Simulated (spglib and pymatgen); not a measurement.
Simulated powder pattern, Cu Kα1, λ = 1.54056 Å (kinematic, ideal powder, no thermal factors, no anomalous dispersion; the 14 strongest lines at most, above 1 %, up to 2θ = 90°):

```json
[
 {"2θ (°)": "10.40", "I/Imax (%)": "24"},
 {"2θ (°)": "20.80", "I/Imax (%)": "60"},
 {"2θ (°)": "23.31", "I/Imax (%)": "100"},
 {"2θ (°)": "29.65", "I/Imax (%)": "96"},
 {"2θ (°)": "31.56", "I/Imax (%)": "18"},
 {"2θ (°)": "36.44", "I/Imax (%)": "37"},
 {"2θ (°)": "37.99", "I/Imax (%)": "31"},
 {"2θ (°)": "38.10", "I/Imax (%)": "22"},
 {"2θ (°)": "42.37", "I/Imax (%)": "19"},
 {"2θ (°)": "43.70", "I/Imax (%)": "21"},
 {"2θ (°)": "47.65", "I/Imax (%)": "28"},
 {"2θ (°)": "47.79", "I/Imax (%)": "22"},
 {"2θ (°)": "58.17", "I/Imax (%)": "15"},
 {"2θ (°)": "61.44", "I/Imax (%)": "24"}
]
```

Which structure gives this pattern?
(A) ScTl(SO4)2, P321 (No. 150), a = b = 5.0538 Å, c = 8.7431 Å, α = β = 90.00°, γ = 120.00°
(B) AlTl(SO4)2, P321 (No. 150), a = b = 4.9277 Å, c = 8.4975 Å, α = β = 90.00°, γ = 120.00°
(C) TlCr(SO4)2, P321 (No. 150), a = b = 4.9463 Å, c = 8.7105 Å, α = β = 90.00°, γ = 120.00°

B, AlTl(SO4)2, P321 (No. 150), a = b = 4.9277 Å, c = 8.4975 Å, α = β = 90.00°, γ = 120.00°

Other candidates: TlCr(SO4)2, DFT-relaxed, Materials Project mp-1208041; ScTl(SO4)2, DFT-relaxed, Materials Project mp-1208994.

The structure is the DFT-relaxed one (GGA, GGA+U or r2SCAN) of Materials Project entry mp-1214834. Worked out with spglib and pymatgen to 0.01 Å.
